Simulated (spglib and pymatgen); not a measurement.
Space group P-4m2 (No. 115); a = b = 4.430 Å, c = 10.303 Å, α = β = γ = 90.00°

```csv
atom,site,symmetry,x,y,z
La,2g,2mm.,0.0000,0.5000,0.2489
Zn,1b,-4m2,0.5000,0.5000,0.0000
Sb,2g,2mm.,0.5000,0.0000,0.1466
Sb,1c,-4m2,0.5000,0.5000,0.5000
Sb,1d,-4m2,0.0000,0.0000,0.5000
```

**Question.** How many optical modes are there at Γ, of which symmetry, and which show in IR and Raman spectra?

**Answer.** Point group -42m, 7 atoms in the primitive cell, 21 modes. Γ = 2A1 + 5B2 + 7E. Acoustic: B2 + E. IR active: 4B2 + 6E. Raman active: 2A1 + 4B2 + 6E. Silent: none. (Labels as in phonopy's character tables, standard setting.)

The structure is the DFT-relaxed one (GGA, GGA+U or r2SCAN) of Materials Project entry mp-1223048. Analysis: spglib and pymatgen, 0.01 Å.
